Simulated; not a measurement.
# How a calculation on a (110) slab of Ta (cut from a parent of space group no. 229; 6 atoms in the cell) responds to its settings

```yaml
crystal:
  lattice:
    - [3.39161, 0.00000, 0.00000]
    - [0.00000, 4.79647, 0.00000]
    - [0.00000, 0.00000, 16.68080]
  atoms:
    - { symbol: Ta, position: [0.00000, 0.75000, 0.35969] }
    - { symbol: Ta, position: [0.50000, 0.25000, 0.35969] }
    - { symbol: Ta, position: [0.00000, 0.25000, 0.50000] }
    - { symbol: Ta, position: [0.50000, 0.75000, 0.50000] }
    - { symbol: Ta, position: [0.00000, 0.75000, 0.64031] }
    - { symbol: Ta, position: [0.50000, 0.25000, 0.64031] }
```

Base run A: PBEsol, default PAW files made with PBE, self-consistent single point.

Its settings: basis.ecutwfc = 420 eV; kpoints.mp_grid.grid = 8 6 1; hamiltonian.xc = pbesol; hamiltonian.pseudopotentials = {kind: paw} (the program's default PAW files); scf.occupations.method = gaussian; scf.occupations.width = 0.1 eV; efield.axis = 3; efield.dipole_correction = true.

The starting cell comes from a database of computed structures (which also holds hypothetical and non-ambient phases and stackings), without a prior relaxation at this level. The slab is cut from that crystal, and its faces are unrelaxed. Its lattice was rescaled in the plane by a random factor within 2.5 % of one. Spin polarisation is off. In the base run, forces exceed 1 eV/Å.

Runs:
- B: hamiltonian.xc: pbesol → lda [LDA (PW92)]
- C: hamiltonian.xc: pbesol → pbe [PBE]
- D: hamiltonian.xc: pbesol → rpbe [RPBE]
- E: hamiltonian.xc: pbesol → revpbe [revPBE]
- F: hamiltonian.xc: pbesol → blyp [BLYP]
- G: basis.ecutwfc: 420 eV → 500 eV; hamiltonian.xc: pbesol → r2scan [r2SCAN]

Problem. What does run B change against A?

Solution. The largest force goes from 1.124 to 1.346 eV/Å.

Problem. What does run E change against A?

Solution. The largest force goes from 1.124 to 0.693 eV/Å.

Problem. What does run G change against A?

Solution. The largest force goes from 1.124 to 0.971 eV/Å.

```tsv
run	largest force (eV/Å)
A	1.124
B	1.346
C	0.808
D	0.648
E	0.693
F	0.475
G	0.971
```

Keys are those of the program.
